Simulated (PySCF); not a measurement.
C₃H₇Ga, SMILES [CH3][GaH][CH]=C.

Coordinates come from a r2SCAN-D4/def2-SVP optimisation. The structure was generated by enumeration; whether it is a known compound was not checked. Other conformers were not sampled.

Level of theory: TDDFT-LC-ωPBE/def2-SVPD in PySCF.

Vertical excitations. Gas-phase values at a fixed geometry. State labels are in the subgroup Cs.

| state | symmetry | energy (eV) | λ (nm) | f | main pairs |
|---|---|---|---|---|---|
| S1 | A" | 5.21 | 238 | 0.000 | HOMO→LUMO 91 % |
| S2 | A" | 5.69 | 218 | 0.001 | HOMO−2→LUMO 90 % |
| S3 | A' | 6.49 | 191 | 0.286 | HOMO−1→LUMO 96 % |
| S4 | A" | 7.19 | 173 | 0.008 | HOMO→LUMO+3 70 % |
| S5 | A' | 7.90 | 157 | 0.130 | HOMO→LUMO+1 62 %, HOMO−2→LUMO+1 16 % |
| S6 | A" | 8.15 | 152 | 0.093 | HOMO−1→LUMO+1 49 %, HOMO−1→LUMO+2 23 %, HOMO−1→LUMO+4 16 % |
| S7 | A' | 8.24 | 151 | 0.001 | HOMO−2→LUMO+1 57 %, HOMO→LUMO+1 12 %, HOMO−1→LUMO+3 9 % |
| S8 | A" | 8.27 | 150 | 0.010 | HOMO−3→LUMO 49 %, HOMO−6→LUMO 13 %, HOMO−3→LUMO+3 8 % |
| S9 | A' | 8.30 | 149 | 0.075 | HOMO−1→LUMO+3 64 %, HOMO→LUMO+1 10 % |
| S10 | A' | 8.77 | 141 | 0.027 | HOMO→LUMO+2 43 %, HOMO−2→LUMO+2 19 %, HOMO−2→LUMO+4 13 % |
| T1 | A' | 3.85 | 322 | 0 | HOMO−1→LUMO 62 %, HOMO−1→LUMO+3 27 % |
| T2 | A" | 4.71 | 263 | 0 | HOMO→LUMO 85 % |
| T3 | A" | 5.25 | 236 | 0 | HOMO−2→LUMO 84 % |
| T4 | A" | 6.65 | 187 | 0 | HOMO→LUMO+3 58 %, HOMO−3→LUMO 12 %, HOMO→LUMO+8 9 % |
Triplets are in the Tamm–Dancoff approximation, which puts them higher than full response would, so one can lie above its singlet here.
